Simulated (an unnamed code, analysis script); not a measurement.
# VAu4: energy against the total moment, part 2 of 2

Is VAu4 magnetic, nearly magnetic or plainly paramagnetic? E(M) and M(B) tell.

unnamed code; PBE, PAW set soft_2.

So far. Step 4 (Without spin): The free collinear run lies 311 meV below it. Step 6 (Total moment fixed at 0.28 μB): The energy is -45.3 meV from the state without spin, and the largest site carries 0.359 μB.

## Step 7: Total moment fixed at 0.56 μB

Level of this step: unnamed-code DFT, collinear, total moment fixed by two Fermi levels; PBE, PAW default (unnamed code).

Input file input.yaml:

```yaml
crystal:
  lattice:
    - [-3.2455251747, 3.2455251747, 2.01502802]
    - [3.2455251747, -3.2455251747, 2.01502802]
    - [3.2455251747, 3.2455251747, -2.01502802]
  atoms:
    - { symbol: V, position: [0.0, 0.0, 0.0], spin: 0.56 }
    - { symbol: Au, position: [0.60341642, 0.20474355, 0.80815997] }
    - { symbol: Au, position: [0.39658358, 0.79525645, 0.19184003] }
    - { symbol: Au, position: [0.20474355, 0.39658358, 0.60132713] }
    - { symbol: Au, position: [0.79525645, 0.60341642, 0.39867287] }
magnetization:
  spin_polarized: true
  initial_magnetization: 0.56
  spin_locking: { lock_magnetization: hard }
kpoints:
  mp_grid: { grid: [11, 11, 11] }
hamiltonian:
  xc: pbe
scf:
  occupations: { method: fermi_dirac, width: 0.05 }
  max_iter: 120
  convergence: { dr2_threshold: 1.0e-08 }
basis:
  ecutwfc: 420.0
```

On the command line:

```sh
> dft run input.yaml --threads 1 --pin off --max-ram 2560MiB --backend cpu --events-out ev --progress --plain --runs-dir out
```

Numbers of over 12 decimals in the logs are rounded to 6 here.

The log of the run:

```text
[...]
Crystal: 5 atoms, lattice volume = 84.901 Å³
Basis set: ecut = 420 eV, 1671 PW (Γ)
Bands: 54, of which v1, the nominal top of the filled ones, is band 45 counted from 1 (44 counted from 0)
Symmetry: 8 space group operations
[...]
k-points: 186 of 1331
[...]
Starting moments: Σ|m| = 0.56 μB on 1 of 5 sites
[...]
Per-site moments (μB) at R_I (Å): [(0.661268, 1.180069), (-0.020445, 1.168678), (-0.020445, 1.168678), (-0.020445, 1.168678), (-0.020445, 1.168678)]
Free energy (F): -55509.540359 eV
[...]
Internal energy: -55509.492619 eV  (E = F + TS)
E sigma→0 (E₀):  -55509.516489 eV
Entropy (-TS):   -0.047740 eV (-9.548 meV/atom)
Fermi energy:    19.593351 (↑ 19.419483, ↓ 19.767220) eV
[...]
[key lines of the parts left out:]
SCF converged after 15 iterations
Magnetization: 0.5600 μB (44.7800 up, 44.2200 down)
```

Elapsed: 1.9 min, on 1 thread of AMD EPYC 7R32 (Zen 2), shared host; peak memory 1.2 GiB.

The energy is -86.2 meV from the state without spin, and the largest site carries 0.661 μB.

## Step 8: Total moment fixed at 1.4 μB

Changes to input.yaml since step 7:

```diff
@@ -6,3 +6,3 @@
   atoms:
-    - { symbol: V, position: [0.0, 0.0, 0.0], spin: 0.56 }
+    - { symbol: V, position: [0.0, 0.0, 0.0], spin: 1.4 }
     - { symbol: Au, position: [0.60341642, 0.20474355, 0.80815997] }
@@ -13,3 +13,3 @@
   spin_polarized: true
-  initial_magnetization: 0.56
+  initial_magnetization: 1.4
   spin_locking: { lock_magnetization: hard }
```

The log of the run:

```text
[...]
Crystal: 5 atoms, lattice volume = 84.901 Å³
Basis set: ecut = 420 eV, 1671 PW (Γ)
Bands: 55, of which v1, the nominal top of the filled ones, is band 45 counted from 1 (44 counted from 0)
Symmetry: 8 space group operations
[...]
k-points: 186 of 1331
[...]
Starting moments: Σ|m| = 1.4 μB on 1 of 5 sites
[...]
Per-site moments (μB) at R_I (Å): [(1.466332, 1.180069), (-0.021459, 1.168678), (-0.021459, 1.168678), (-0.021459, 1.168678), (-0.021459, 1.168678)]
Free energy (F): -55509.717291 eV
[...]
Internal energy: -55509.686043 eV  (E = F + TS)
E sigma→0 (E₀):  -55509.701667 eV
Entropy (-TS):   -0.031248 eV (-6.250 meV/atom)
Fermi energy:    19.532892 (↑ 19.361057, ↓ 19.704726) eV
[...]
[key lines of the parts left out:]
SCF converged after 14 iterations
Magnetization: 1.4000 μB (45.2000 up, 43.8000 down)
```

Run time: 97 s. Hardware: 1 thread; peak memory 1.3 GiB.

The energy is -263 meV from the state without spin, and the largest site carries 1.47 μB.

## Step 9: Total moment fixed at 2.519 μB

Changes to input.yaml since step 8:

```diff
@@ -6,3 +6,3 @@
   atoms:
-    - { symbol: V, position: [0.0, 0.0, 0.0], spin: 1.4 }
+    - { symbol: V, position: [0.0, 0.0, 0.0], spin: 2.519 }
     - { symbol: Au, position: [0.60341642, 0.20474355, 0.80815997] }
@@ -13,3 +13,3 @@
   spin_polarized: true
-  initial_magnetization: 1.4
+  initial_magnetization: 2.519
   spin_locking: { lock_magnetization: hard }
```

The log of the run:

```text
[...]
Crystal: 5 atoms, lattice volume = 84.901 Å³
Basis set: ecut = 420 eV, 1671 PW (Γ)
Bands: 55, of which v1, the nominal top of the filled ones, is band 45 counted from 1 (44 counted from 0)
Symmetry: 8 space group operations
[...]
k-points: 186 of 1331
[...]
Starting moments: Σ|m| = 2.519 μB on 1 of 5 sites
[...]
Per-site moments (μB) at R_I (Å): [(2.176332, 1.180069), (0.027312, 1.168678), (0.027312, 1.168678), (0.027312, 1.168678), (0.027312, 1.168678)]
Free energy (F): -55509.711686 eV
[...]
Internal energy: -55509.668671 eV  (E = F + TS)
E sigma→0 (E₀):  -55509.690179 eV
Entropy (-TS):   -0.043015 eV (-8.603 meV/atom)
Fermi energy:    19.363881 (↑ 19.533558, ↓ 19.194204) eV
[...]
[key lines of the parts left out:]
SCF converged after 13 iterations
Magnetization: 2.5190 μB (45.7595 up, 43.2405 down)
```

The job ended after 91 s (1 thread; peak memory 1.2 GiB).

The energy is -258 meV from the state without spin, and the largest site carries 2.18 μB.

5 more runs differ from these in the same keys alone and are tabled below.

## Step 10: No field, tight threshold

A field gives a second route to the same curve. A thousand tesla shift each spin by 58 meV, and the threshold is tightened so that small induced moments are resolved.

Changes to input.yaml since step 9:

```diff
@@ -6,3 +6,3 @@
   atoms:
-    - { symbol: V, position: [0.0, 0.0, 0.0], spin: 2.519 }
+    - { symbol: V, position: [0.0, 0.0, 0.0], spin: 1.85 }
     - { symbol: Au, position: [0.60341642, 0.20474355, 0.80815997] }
@@ -13,4 +13,2 @@
   spin_polarized: true
-  initial_magnetization: 2.519
-  spin_locking: { lock_magnetization: hard }
 kpoints:
@@ -22,3 +20,3 @@
   max_iter: 120
-  convergence: { dr2_threshold: 1.0e-08 }
+  convergence: { dr2_threshold: 1.0e-10 }
 basis:
```

The log of the run:

```text
[...]
Crystal: 5 atoms, lattice volume = 84.901 Å³
Basis set: ecut = 420 eV, 1671 PW (Γ)
Bands: 55, of which v1, the nominal top of the filled ones, is band 45 counted from 1 (44 counted from 0)
Symmetry: 8 space group operations
[...]
k-points: 186 of 1331
[...]
Starting moments: Σ|m| = 1.85 μB on 1 of 5 sites
[...]
Absolute magnetization: 2.1969 μB (∫|ρ↑−ρ↓|, with the PAW one-centre terms)
[...]
Per-site moments (μB) at R_I (Å): [(1.846467, 1.180069), (-0.00292665, 1.168678), (-0.00292665, 1.168678), (-0.00292665, 1.168678), (-0.00292665, 1.168678)]
Free energy (F): -55509.765501 eV
[...]
Internal energy: -55509.731543 eV  (E = F + TS)
E sigma→0 (E₀):  -55509.748522 eV
Entropy (-TS):   -0.033959 eV (-6.792 meV/atom)
Fermi energy:    19.425523 eV
[...]
[key lines of the parts left out:]
SCF converged after 15 iterations
Magnetization: 1.9380 μB (45.4690 up, 43.5310 down)
```

Run time: 1.7 min. Hardware: 1 thread; peak memory 1.3 GiB.

The net moment is 1.94 μB a cell.

## Step 11: Field of 1500 T

Changes to input.yaml since step 10:

```diff
@@ -13,2 +13,3 @@
   spin_polarized: true
+  magnetic_field: 1500.0
 kpoints:
```

The log of the run:

```text
[...]
Crystal: 5 atoms, lattice volume = 84.901 Å³
Basis set: ecut = 420 eV, 1671 PW (Γ)
Bands: 55, of which v1, the nominal top of the filled ones, is band 45 counted from 1 (44 counted from 0)
Symmetry: 8 space group operations
[...]
k-points: 186 of 1331
[...]
Starting moments: Σ|m| = 1.85 μB on 1 of 5 sites
[...]
Absolute magnetization: 2.3763 μB (∫|ρ↑−ρ↓|, with the PAW one-centre terms)
[...]
Per-site moments (μB) at R_I (Å): [(2.001536, 1.180069), (0.00892179, 1.168678), (0.00892179, 1.168678), (0.00892179, 1.168678), (0.00892179, 1.168678)]
Free energy (F): -55509.943860 eV
[...]
Internal energy: -55509.904828 eV  (E = F + TS)
E sigma→0 (E₀):  -55509.924344 eV
Entropy (-TS):   -0.039032 eV (-7.806 meV/atom)
Fermi energy:    19.381080 eV
[...]
[key lines of the parts left out:]
SCF converged after 18 iterations
Magnetization: 2.1924 μB (45.5962 up, 43.4038 down)
```

The job ended after 1.9 min (1 thread; peak memory 1.2 GiB).

The net moment is 2.19 μB a cell.

2 more runs differ from these in the same keys alone and are tabled below.

## Step 12: Analysis

Energy less the state without spin against total moment:

| total moment (μB/cell) | energy less the state without spin (meV/cell) |
| --- | --- |
| 0.00 | 0 |
| 0.28 | -45.3 |
| 0.56 | -86.2 |
| 0.84 | -141 |
| 1.12 | -205 |
| 1.40 | -263 |
| 1.68 | -299 |
| 1.96 | -311 |
| 2.24 | -295 |
| 2.52 | -258 |

The field that holds a moment is half the difference of the two Fermi levels over μB.

The field that holds the moment by total moment:

| total moment (μB/cell) | field that holds the moment (T) |
| --- | --- |
| 0.280 | -2011 |
| 0.560 | -3004 |
| 0.840 | -3739 |
| 1.120 | -3999 |
| 1.400 | -2969 |
| 1.680 | -1533 |
| 1.960 | 151 |
| 2.239 | 1706 |
| 2.519 | 2931 |

Site moments:

| total (μB) | V no. 1 (μB) | Au no. 2 (μB) | Au no. 3 (μB) | Au no. 4 (μB) | Au no. 5 (μB) |
| --- | --- | --- | --- | --- | --- |
| 0.28 | 0.3592 | -0.0151 | -0.0151 | -0.0151 | -0.0151 |
| 0.56 | 0.6613 | -0.0204 | -0.0204 | -0.0204 | -0.0204 |
| 0.84 | 0.9495 | -0.0237 | -0.0237 | -0.0237 | -0.0237 |
| 1.12 | 1.222 | -0.0247 | -0.0247 | -0.0247 | -0.0247 |
| 1.4 | 1.466 | -0.0215 | -0.0215 | -0.0215 | -0.0215 |
| 1.68 | 1.674 | -0.0132 | -0.0132 | -0.0132 | -0.0132 |
| 1.96 | 1.86 | -0.0019 | -0.0019 | -0.0019 | -0.0019 |
| 2.239 | 2.028 | 0.0113 | 0.0113 | 0.0113 | 0.0113 |
| 2.519 | 2.176 | 0.0273 | 0.0273 | 0.0273 | 0.0273 |

Table of total moment by field:

| field (T) | total moment (μB/cell) |
| --- | --- |
| 0 | 1.94 |
| 300 | 1.98 |
| 600 | 2.02 |
| 1500 | 2.19 |

The curve does not join the state without spin smoothly (the slope dE/dM at the first moment does not lead to it, since local moments or a jump lie between), so that state is only the zero of energy, and no Stoner or Landau analysis is made.

## Step 13: Outcome

```json
{
  "state of the free run": "ferromagnetic",
  "net moment of the free run": "1.94 μB",
  "energy of the free run from the state without spin": "-311 meV a cell",
  "lowest of the fixed moments tried": "M = 1.96 μB, -311 meV",
  "dM/dB between 0 and 300 T": "0.145 μB a cell per 1000 T"
}
```

At this level the system is magnetic: the free run keeps 1.85 μB on the largest site. No other order was typed. Among the fixed moments, E(M) falls 311 meV below the state without spin and is lowest near 1.96 μB on this grid. The field acts on spins alone. The 13 fixed-moment and field runs took 23 min of wall time, added up. Energies are free energies at a smearing of 0.05 eV, and with partly filled levels differences shift, at times strongly, as the smearing goes to zero.

[Logs and program files are shortened in this print: banners, set-up blocks, solver, clock and traceback lines can be left out without a mark of their own.]

[Logs are printed without paths, hosts, clocks, repeated set-up lines and the standing remarks that a program may print on its own settings, such as how far it seeks lower states.]

[Hosts, paths, dates, database ids (printed as entryN), source tags and the programs' standing remarks are cut or masked in the printed files.]
